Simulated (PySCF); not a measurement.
Gas-phase reaction: 3 GaNH2 + GaH3.NH3 = 4 NH2 + 4 GaH

Computed with PySCF and rigid-rotor harmonic-oscillator thermochemistry at 1 bar. † marks an energy on the PBE0/def2-TZVP geometry and frequencies; other levels use their own. 6-31G* has spherical d functions here. Open shells (unrestricted): NH2 (multiplicity 2); the rest are closed-shell singlets. B3LYP is the form with VWN-RPA correlation. Ga: all electrons, no relativistic terms. Adducts (GaH3.NH3) have no counterpoise correction, and HF, PBE, BLYP, B3LYP and PBE0 lack dispersion. GaNH2, GaH3.NH3, GaH: computed as isolated molecules; such fragments, hydroxides, amides, oligomers or adducts are transient or little studied in the gas.

PBE0/def2-TZVP gives ΔH°(298 K) = 1279 kJ.

### Question
What do B3LYP/6-31G*, ωB97X-V/def2-TZVP†, PBE0/def2-QZVP† give?

### Answer
B3LYP/6-31G*: 1207 kJ; ωB97X-V/def2-TZVP†: 1307 kJ; PBE0/def2-QZVP†: 1280 kJ. For scale, ΔH°(298 K) is 1279 kJ at this level, 1303 kJ at ωB97M-V/def2-TZVP†, and runs from 865 to 1599 kJ over the 20 levels computed († marks an energy on the PBE0/def2-TZVP geometry).
